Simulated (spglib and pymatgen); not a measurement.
## TaVO$_{5}$: one structure

Space group Pnma (No. 62); a = 11.914 Å, b = 5.563 Å, c = 6.990 Å, α = β = γ = 90.00°

```tsv
atom	site	symmetry	x	y	z
Ta	4c	.m.	0.0586	0.2500	0.3427
V	4c	.m.	0.1544	0.7500	0.0301
O	4c	.m.	0.4228	0.2500	0.3222
O	4c	.m.	0.2043	0.2500	0.4735
O	4b	-1	0.0000	0.0000	0.5000
O	8d	1	0.1238	0.0006	0.1587
```

Primitive lattice vectors (Å):
```
11.9139   0.0000   0.0000
 0.0000   5.5626   0.0000
 0.0000   0.0000   6.9903
```

Question: Give the reciprocal lattice vectors (with 2π) and the volume of the Brillouin zone.

Answer: rows in 1/Å:
```
0.5274  0.0000  0.0000
0.0000  1.1295  0.0000
0.0000  0.0000  0.8988
```

Zone volume 0.5354 Å⁻³.

Question: How many irreducible k-points remain of a Γ-centred 4×6×6 mesh, with time reversal?

Answer: 48 of 144.

Structure: Materials Project mp-18137, relaxed with DFT. By spglib and pymatgen, symprec 0.01 Å.
